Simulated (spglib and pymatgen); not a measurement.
SnMo3: cubic, a = 5.0999 Å, b = 5.0999 Å, c = 5.0999 Å, α = 90.00°, β = 90.00°, γ = 90.00°.

Question: Give the spacings of the planes (1 -1 3) and (0 -1 2) and the angle between them.

Answer: d(1 -1 3) = 1.538 Å, d(0 -1 2) = 2.281 Å, angle between normals 19.3°; both lie in the zone [1 -2 -1].

Question: Give the spacings of the planes (-2 3 1) and (210) and the angle between them.

Answer: d(-2 3 1) = 1.363 Å, d(210) = 2.281 Å, angle between normals 96.9°; both lie in the zone [-1 2 -8].

Question: Compute d for (3 -2 0) and (2 0 -1) and their interplanar angle.

Answer: d(3 -2 0) = 1.414 Å, d(2 0 -1) = 2.281 Å, angle between normals 41.9°; both lie in the zone [234].

Structure: Materials Project mp-30788, relaxed with DFT. (spglib and pymatgen; tolerance 0.01 Å.)
